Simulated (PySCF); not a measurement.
Gas-phase reaction: 2 TiCl4.H2O + 2 F → 2 TiCl4 + H2O2 + 2 HF

Method: PySCF energies (xtb for GFN2) plus ideal-gas RRHO corrections (1 bar). S°(298 K) at PBE0/def2-TZVP differs from the NASA 1993 table for H2O2 (-8 J/mol/K); whether the harmonic model or the table's entry is off was not settled. † marks an energy on the PBE0/def2-TZVP geometry and frequencies; other levels use their own. MP2 freezes the core. 6-31G* has spherical d functions here. Open shells (unrestricted): F (multiplicity 2, electronic degeneracy 6); the rest are closed-shell singlets. GFN2 has no spin-polarisation term. Spin-orbit splitting is ignored; it lowers the true energy and changes the entropy of F. B3LYP is the form with VWN-RPA correlation. No R ln 2 is added for the mirror-image form of H2O2. Adducts (TiCl4.H2O) have no counterpoise correction, and HF, PBE, BLYP, B3LYP and PBE0 lack dispersion. TiCl4.H2O: computed as isolated molecules; such fragments, hydroxides, amides, oligomers or adducts are transient or little studied in the gas. MP2 isn't extrapolated to the basis-set limit; its ΔH°(298 K) is -235.2 kJ in def2-SVP and -318.1 kJ in def2-TZVPP. The harmonic model lacks anharmonicity and excited electronic states, which grow with temperature; levels with a mode under 35 cm⁻¹ are left out. Internal rotation in H2O2 is treated as a harmonic vibration of one conformer, which makes the entropy rough. Soft modes under 120 cm⁻¹ make the harmonic entropy rough for TiCl4.H2O, TiCl4. Warning, point group unlike the PBE0 one: H2O2 (GFN2-xTB).

```
level              ΔE electronic, kJ  ΔH°(298 K), kJ  ΔS°(298 K), J/K  ΔG°(1200 K), kJ
-----------------  -----------------  --------------  ---------------  ---------------
B3LYP/6-31G*                    -211            -224              103             -326
B3LYP/def2-TZVP†                -299            -309              107             -414
BLYP/def2-TZVP†                 -346            -356              107             -461
GFN2-xTB                        -105            -110               97             -201
M06-2X/def2-TZVP†               -248            -258              107             -363
MP2/def2-SVP†                   -225            -235              107             -340
MP2/def2-TZVPP†                 -308            -318              107             -423
PBE/def2-TZVP†                  -341            -351              107             -456
r2SCAN/def2-TZVP†               -267            -277              107             -382
LDA/def2-TZVP†                  -391            -401              107             -506
```
ΔH° is lowest at LDA/def2-TZVP† and highest at GFN2-xTB. No reference value is set beside these.
